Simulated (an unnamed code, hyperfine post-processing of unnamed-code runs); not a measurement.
# Li2VP2HO8: paramagnetic NMR shifts, part 2 of 2

Aim: the shifts that the unpaired electrons of V give to the NMR lines of 7Li, 31P and 1H in Li2VP2HO8 at 298 K.

DFT, r2SCAN, plane-wave PAW, default files, collinear spin, scalar-relativistic.

So far. Step 2 (The ferromagnetic state): Spin density in the bc plane at fractional x = 0.126, with atoms of P and O and H within 0.2 Å of it.

### 3. One ion reversed at a time

Above the ordering point the moments are not free: their couplings set the Weiss constant, which scales every shift. Reversing one ion measures these couplings, and shows at once how much of each shift that ion sends.

File input.yaml:

```yaml
crystal:
  lattice:
    - [4.8404964291, 0.0, 0.0]
    - [-2.1761682583, 7.8381723683, 0.0]
    - [-1.8231065655, -1.6950722594, 8.3207414501]
  atoms:
    - { symbol: V, position: [0.6027198157, 0.8169980714, 0.7867991019], spin: -1.5 }
    - { symbol: V, position: [0.3972801843, 0.1830019286, 0.2132008981], spin: 1.5 }
    - { symbol: P, position: [0.9157446237, 0.7560143666, 0.5790484004] }
    - { symbol: P, position: [0.0842553763, 0.2439856334, 0.4209515996] }
    - { symbol: P, position: [0.1625883254, 0.7696700944, 0.0574391932] }
    - { symbol: P, position: [0.8374116746, 0.2303299056, 0.9425608068] }
    - { symbol: O, position: [0.7284117963, 0.6206609844, 0.6564950652] }
    - { symbol: O, position: [0.2715882037, 0.3793390156, 0.3435049348] }
    - { symbol: O, position: [0.2674693773, 0.6846194211, 0.9090648093] }
    - { symbol: O, position: [0.7325306227, 0.3153805789, 0.0909351907] }
    - { symbol: O, position: [0.7636821764, 0.7403823731, 0.4050730448] }
    - { symbol: O, position: [0.2363178236, 0.2596176269, 0.5949269552] }
    - { symbol: O, position: [0.1159231826, 0.641403581, 0.1668080036] }
    - { symbol: O, position: [0.8840768174, 0.358596419, 0.8331919964] }
    - { symbol: O, position: [0.2396807753, 0.7514266135, 0.5996128887] }
    - { symbol: O, position: [0.7603192247, 0.2485733865, 0.4003871113] }
    - { symbol: O, position: [0.8735508002, 0.8100682277, 0.9905505253] }
    - { symbol: O, position: [0.1264491998, 0.1899317723, 0.0094494747] }
    - { symbol: O, position: [0.907392563, 0.9264101204, 0.6864896553] }
    - { symbol: O, position: [0.092607437, 0.0735898796, 0.3135103447] }
    - { symbol: O, position: [0.4202410324, 0.935866124, 0.1363662848] }
    - { symbol: O, position: [0.5797589676, 0.064133876, 0.8636337152] }
    - { symbol: Li, position: [0.338343032, 0.6273088214, 0.3769794186] }
    - { symbol: Li, position: [0.661656968, 0.3726911786, 0.6230205814] }
    - { symbol: Li, position: [0.7776664056, 0.8623156704, 0.2337456036] }
    - { symbol: Li, position: [0.2223335944, 0.1376843296, 0.7662543964] }
    - { symbol: H, position: [0.1392016189, 0.5607415249, 0.8678216936] }
    - { symbol: H, position: [0.8607983811, 0.4392584751, 0.1321783064] }
magnetization:
  spin_polarized: true
kpoints:
  mp_grid: { grid: [5, 3, 3] }
scf:
  lower_state_search: "off"
  occupations: { method: fermi_dirac, width: 0.02 }
hamiltonian:
  xc: r2scan
output:
  efg:
    contact_densities: true
    quadrupole_moments_barn: { V: -0.052, O: -0.02558, Li: -0.0401, H: 0.00285783 }
  forces: false
```

Launch:

```sh
dft run input.yaml --threads 4 --pin off --max-ram 16384MiB --backend cpu --events-out ev --progress --plain --runs-dir out
```

What it wrote:

```text
[a pick of lines, long numbers rounded; other set-up, energy and force rows are left out]
[...]
atom   1  V  V_zz =    -6.896828   η = 0.6527   by run symmetry: allowed   C_q = +8.6718 MHz
[...]
atom   2  V  V_zz =    -6.896835   η = 0.6526   by run symmetry: allowed   C_q = +8.6718 MHz
[...]
atom   3  P  V_zz =    +2.892709   η = 0.9948   by run symmetry: allowed
[...]
atom   4  P  V_zz =    +2.892709   η = 0.9948   by run symmetry: allowed
[...]
atom   5  P  V_zz =    +4.375391   η = 0.5830   by run symmetry: allowed
[...]
atom   6  P  V_zz =    +4.375391   η = 0.5830   by run symmetry: allowed
[...]
atom   7  O  V_zz =    +7.905131   η = 0.8505   by run symmetry: allowed   C_q = -4.8895 MHz
[...]
atom   8  O  V_zz =    +7.905131   η = 0.8505   by run symmetry: allowed   C_q = -4.8895 MHz
[...]
atom   9  O  V_zz =   -13.048868   η = 0.6458   by run symmetry: allowed   C_q = +8.0710 MHz
[...]
atom  14  O  V_zz =    +8.362700   η = 0.1592   by run symmetry: allowed   C_q = -5.1725 MHz
[...]
atom  19  O  V_zz =    +6.953281   η = 0.5730   by run symmetry: allowed   C_q = -4.3008 MHz
[...]
atom  20  O  V_zz =    +6.953280   η = 0.5730   by run symmetry: allowed   C_q = -4.3008 MHz
[...]
atom  21  O  V_zz =    +9.382489   η = 0.4371   by run symmetry: allowed   C_q = -5.8033 MHz
[...]
atom  22  O  V_zz =    +9.382489   η = 0.4371   by run symmetry: allowed   C_q = -5.8033 MHz
[...]
atom  23  Li V_zz =    +0.079034   η = 0.2522   by run symmetry: allowed   C_q = -0.0766 MHz
[...]
atom  24  Li V_zz =    +0.079034   η = 0.2522   by run symmetry: allowed   C_q = -0.0766 MHz
[...]
atom  25  Li V_zz =    -0.194224   η = 0.7635   by run symmetry: allowed   C_q = +0.1883 MHz
[...]
atom  26  Li V_zz =    -0.194224   η = 0.7635   by run symmetry: allowed   C_q = +0.1883 MHz
[...]
atom  27  H  V_zz =    +2.696830   η = 0.1559   by run symmetry: allowed   C_q = +0.1864 MHz
[...]
atom  28  H  V_zz =    +2.696830   η = 0.1559   by run symmetry: allowed   C_q = +0.1864 MHz
[...]
```

The job ended after 90 s (4 threads of AMD EPYC 9R14 (Zen 4), shared host; peak memory 2.6 GiB; 5.9 min of CPU time).

The parallel state has -18844.7850 eV at zero smearing. Each flip reverses one ion with all its periodic images. It gives an energy and, by half the change of the contact field, the share of that set of ions in each shift at 298 K (ppm; atoms of one site can get unlike shares):

| atom reversed | energy (eV) | change (meV) | Li(1) | Li(2) | P(1) | P(2) | H | O(1) | O(2) |
| --- | --- | --- | --- | --- | --- | --- | --- | --- | --- |
| V1 | -18844.7854 | -0.4 | 39 / 46 | 40 / 93 | 13 / 8600 | 1560 / 4220 | 26 / 131 | 69 / 108 | -390 / 423 |

In mean-field theory Θ = ΔE (S + 1) / (6 S k_B): Θ = -2 K. Couplings between an ion and its own images are missing, and in this cell images lie no farther than 1.2 times the shortest distance between magnetic ions, so couplings that may matter are lost and this Θ is not relied on. Θ = 0 is used for the shifts.

### 4. Other levels of theory

Spin transfer to the ligands hangs on how far the functional delocalises the open shell, so other levels show how much the fields depend on it.

Contact fields (T) with all moments parallel; times on 4 threads of AMD EPYC 9R14 (Zen 4), shared host. Each level takes the cutoff that its files ask for.

| level | moment (μB) | time | Li(1) | Li(2) | P(1) | P(2) | H | O(1) |
| --- | --- | --- | --- | --- | --- | --- | --- | --- |
| r2SCAN | 4.00 | 65 s | 0.0281 | 0.0445 | 2.86 | 1.92 | 0.0524 | 0.0588 |
| PBEsol | 4.00 | 23 s | 0.0298 | 0.0464 | 3.29 | 2.23 | 0.0583 | -0.399 |
| r2SCAN +U V 2 eV | 4.00 | 63 s | 0.0237 | 0.0387 | 2.52 | 1.62 | 0.0450 | -0.00473 |

### 5. Scaling to the paramagnet

The shift is δ = B · g μB (S + 1) / (3 k_B (T − Θ)) with g = 2; at 298 K and Θ = 0 K one tesla gives 3005 ppm. The anisotropy is a sum over point dipoles on the V ions, scaled alike; on atoms bound to V, spin in their own p shell adds an anisotropy that this leaves out.

| site | nucleus | δ_iso (ppm) | reduced anisotropy (ppm) | asymmetry |
| --- | --- | --- | --- | --- |
| Li(1) | 7Li | 85 | 235 | 0.59 |
| Li(2) | 7Li | 134 | 101 | 0.67 |
| P(1) | 31P | 8610 | 463 | 0.79 |
| P(2) | 31P | 5780 | -65 | 0.83 |
| H | 1H | 158 | 368 | 0.76 |
| O(1) | 17O | 177 | 1120 | 0.23 |
| O(2) | 17O | 32 | 871 | 0.24 |
| O(3) | 17O | 64 | 155 | 0.57 |
| O(4) | 17O | 213 | 216 | 0.11 |
| O(5) | 17O | -963 | 1290 | 0.16 |
| O(6) | 17O | 143 | 1300 | 0.05 |
| O(7) | 17O | -22 | 1450 | 0.16 |
| O(8) | 17O | 495 | 1130 | 0.02 |

The reduced anisotropy is δ_zz − δ_iso, with zz the principal value farthest from δ_iso. The Weiss constant adds its own doubt: exchange couplings from semilocal functionals can miss even their sign, and a Θ lower by 100 K would lower every shift by 25 %.

17O MAS at 2.35 T (13.6 MHz), 60 kHz, 298 K; contact and dipolar shift alone, no orbital or quadrupolar part; lines under 1.5 % of the strongest are left out. Lines of the NMR spectrum (strongest = 100):

| position (ppm) | label | intensity |
| --- | --- | --- |
| -962.6 | O(5) centre | 99 |
| -22.5 | O(7) centre | 98 |
| 32.4 | O(2) centre | 99 |
| 63.9 | O(3) centre | 100 |
| 143.0 | O(6) centre | 99 |
| 176.8 | O(1) centre | 99 |
| 213.0 | O(4) centre | 100 |
| 494.5 | O(8) centre | 99 |

### 6. Results

```yaml
spin_of_v: 1.00
weiss_constant_mean_field_rough_not_used: -2 K
7li_contact_shift_at_298_k_theta_0_k: 85, 134 ppm
31p_contact_shift_at_298_k_theta_0_k: 8610, 5780 ppm
1h_contact_shift_at_298_k_theta_0_k: 158 ppm
17o_contact_shift_at_298_k_theta_0_k: 177, 32, 64, 213, -963, 143, -22, 495 ppm
```

At 298 K the V moments shift 7Li on Li(1) by 85 ppm, 7Li on Li(2) by 134 ppm, 31P on P(1) by 8610 ppm, 31P on P(2) by 5780 ppm, 1H on H by 158 ppm and 17O on O(1) by 177 ppm, scaled with a pure Curie law. No measured Weiss constant is at hand, and the one from single flips is too rough to scale with, so the shifts are given for a pure Curie law; each 30 K of Θ would move them by about 10 %. Over the levels shown that keep the moment, the field at Li(1) runs from 0.0237 T (r2SCAN +U V 2 eV) to 0.0298 T (PBEsol); among the sites in the table it changes sign at O(1). On O(1) the levels differ even in sign, so neither size nor sign of that shift is settled. 1 further run of this session (trial settings, or flips that did not finish) is not shown. All this holds only well above the ordering temperature and the strongest exchange, neither of which is computed. The orbital (chemical) shift and the pseudocontact shift from g anisotropy are not included. The moment is taken as spin only; V in this state can carry an orbital part, which tends to lower the real effective moment. For anions bound to the magnetic ion the point-dipole anisotropy lacks the spin in their own p orbitals, and their lines are broad and relax fast. On O(1), O(2), O(3), O(4), O(5) and O(6) and others total and valence fields differ by over a quarter of the total (by up to 40 times the total); that core part hangs on the functional and on the program's treatment of the cores, and where it exceeds the total neither size nor sign of the shift is settled. The dipole sum is for a spherical crystallite; bulk susceptibility, which broadens real lines, and quadrupolar couplings are left out.

[Logs are printed without paths, hosts, clocks, repeated set-up lines and the standing remarks that a program may print on its own settings, such as how far it seeks lower states.]

[Hosts, paths, dates, database ids (printed as entryN), source tags and the programs' standing remarks are cut or masked in the printed files.]
